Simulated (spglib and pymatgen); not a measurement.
## Cs₂CoO₃ in Cmce

```cif
data_Co8Cs16O24
_chemical_formula_sum 'Cs16 Co8 O24'
_space_group_name_H-M_alt 'Cmce'
_space_group_IT_number 64
_space_group_name_Hall '-C 2ac 2'
_cell_length_a 6.10694
_cell_length_b 12.79277
_cell_length_c 13.99739
_cell_angle_alpha 90.000
_cell_angle_beta 90.000
_cell_angle_gamma 90.000
loop_
_space_group_symop_operation_xyz
  'x, y, z'
  '-x, -y, -z'
  '-x+1/2, -y, z+1/2'
  'x+1/2, y, -z+1/2'
  'x, -y, -z'
  '-x, y, z'
  '-x+1/2, y, -z+1/2'
  'x+1/2, -y, z+1/2'
  'x+1/2, y+1/2, z'
  '-x+1/2, -y+1/2, -z'
  '-x, -y+1/2, z+1/2'
  'x, y+1/2, -z+1/2'
  'x+1/2, -y+1/2, -z'
  '-x+1/2, y+1/2, z'
  '-x, y+1/2, -z+1/2'
  'x, -y+1/2, z+1/2'
loop_
_atom_site_label
_atom_site_type_symbol
_atom_site_symmetry_multiplicity
_atom_site_Wyckoff_symbol
_atom_site_fract_x
_atom_site_fract_y
_atom_site_fract_z
_atom_site_occupancy
Cs1 Cs 8 f 0.00000 0.05715 0.14045 1
Cs2 Cs 8 f 0.00000 0.35999 0.07705 1
Co1 Co 8 f 0.00000 0.23803 0.32450 1
O1 O 8 f 0.00000 0.32225 0.42474 1
O2 O 8 f 0.00000 0.10489 0.35835 1
O3 O 8 e 0.25000 0.26718 0.25000 1
```

Question: Describe the stacking of atomic layers parallel to (100) and the surface mesh of an ideal cut.

Answer: Surface mesh 12.793 Å × 13.997 Å, angle 90.0°, area 179.07 Å². The stacking repeats (up to a lateral shift) every 3.053 Å. Layers (atoms within 0.1 Å grouped), per mesh:

```json
[
 {"layer": "1", "height (Å)": "0.00", "atoms": "Co4 Cs8 O8", "gap to next (Å)": "1.53"},
 {"layer": "2", "height (Å)": "1.53", "atoms": "O4", "gap to next (Å)": "1.53"}
]
```

Coordinates from mp-540730 of the Materials Project (computed, not measured). (spglib and pymatgen; tolerance 0.01 Å.)
